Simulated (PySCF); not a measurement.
# Worked example: oscillator strength and radiative lifetime

Mo(NH)(F)2(Cl)2 (Cl₂F₂HMoN), SMILES [Mo]([Cl])([Cl])([F])([F])=[NH], multiplicity 1.

Geometry optimised at B3LYP-D3(BJ)/def2-SVP. The spin state was assumed, not searched. The def2 effective core potentials stand for the cores of Mo; spin–orbit coupling is left out.

TDA-PBE/def2-SVPD (PySCF) puts the first singlet state with f over 0.02 at 3.20 eV (vertical), with the transition dipole (0.000, 0.765, 0.000) in atomic units.

**Question.** Find the oscillator strength, the wavelength and the radiative lifetime that this transition would have in vacuum if emission retraced absorption.

**Answer.** 
|μ|² = 0.5852 au, so |μ| = 1.94 D. ΔE = 3.20/27.211 = 0.1176 hartree. f = (2/3) ΔE |μ|² = 0.046 (the program prints 0.046).
λ = 1239.84/3.20 = 387 nm; ν = 25810 cm⁻¹.
Einstein's coefficient A = 0.6670 ν² f s⁻¹ (ν in cm⁻¹) = 2.0e7 s⁻¹, so τ = 1/A = 49 ns. This state is S3; the lower singlets have f = 0.000, 0.000. The figure is the radiative limit of this one transition; relaxation, internal conversion, crossing to triplets and a medium change what is measured.
